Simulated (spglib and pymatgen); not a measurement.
# Rb$_{2}$YAgCl$_{6}$ in Fm-3m

Space group Fm-3m (No. 225); a = 10.773 Å, b = 10.773 Å, c = 10.773 Å, α = 90.00°, β = 90.00°, γ = 90.00°

| atom | site | symmetry | x | y | z |
|---|---|---|---|---|---|
| Rb | 8c | -43m | 0.2500 | 0.2500 | 0.2500 |
| Y | 4b | m-3m | 0.5000 | 0.5000 | 0.5000 |
| Ag | 4a | m-3m | 0.0000 | 0.0000 | 0.0000 |
| Cl | 24e | 4m.m | 0.0000 | 0.0000 | 0.2550 |

### Question
Decompose the zone-centre vibrations into irreducible representations and say which are IR or Raman active.

### Answer
Point group m-3m, 10 atoms in the primitive cell, 30 modes. Γ = A1g + Eg + T1g + 2T2g + 5T1u + T2u. Acoustic: T1u. IR active: 4T1u. Raman active: A1g + Eg + 2T2g. Silent: T1g + T2u. (Labels as in phonopy's character tables, standard setting.)

The structure is the DFT-relaxed one (GGA, GGA+U or r2SCAN) of Materials Project entry mp-1110800. By spglib and pymatgen, symprec 0.01 Å.
